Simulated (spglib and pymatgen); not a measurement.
# Lu2ZnS4: a form to analyse

Space group Pnma (No. 62); a = 13.1996 Å, b = 7.6731 Å, c = 6.2219 Å, α = 90.00°, β = 90.00°, γ = 90.00°

| atom | site | symmetry | x | y | z |
|---|---|---|---|---|---|
| Lu | 4a | -1 | 0.0000 | 0.0000 | 0.0000 |
| Lu | 4c | .m. | 0.2349 | 0.7500 | 0.4972 |
| Zn | 4c | .m. | 0.0918 | 0.2500 | 0.4130 |
| S | 8d | 1 | 0.1683 | 0.0102 | 0.2425 |
| S | 4c | .m. | 0.4284 | 0.2500 | 0.2450 |
| S | 4c | .m. | 0.0899 | 0.2500 | 0.7781 |

Question: Which reflections appear in the electron diffraction pattern down [211]?

Answer: one of each Friedel pair, out to 0.71 1/Å (kinematic intensities, thin crystal, no double diffraction; above 0.5 % of the strongest):

```
hkl      g (1/Å)  d (Å)  I (%)
-------  -------  -----  -----
0 1 -1     0.207  4.833    3.1
1 -1 -1    0.220  4.538     21
1 0 -2     0.330  3.028    1.6
0 2 -2     0.414  2.416    0.9
1 -3 1     0.429  2.329    8.4
2 -2 -2    0.441  2.269    100
2 -3 -1    0.449  2.227    1.1
1 1 -3     0.505  1.979    8.0
2 -4 0     0.543  1.842    0.6
1 -4 2     0.617  1.620    0.6
0 3 -3     0.621  1.611    2.3
3 -4 -2    0.653  1.531    1.9
3 -3 -3    0.661  1.513    8.6
3 -5 -1    0.709  1.411     10
```

Coordinates from mp-18332 of the Materials Project (computed, not measured). Worked out with spglib and pymatgen to 0.01 Å.
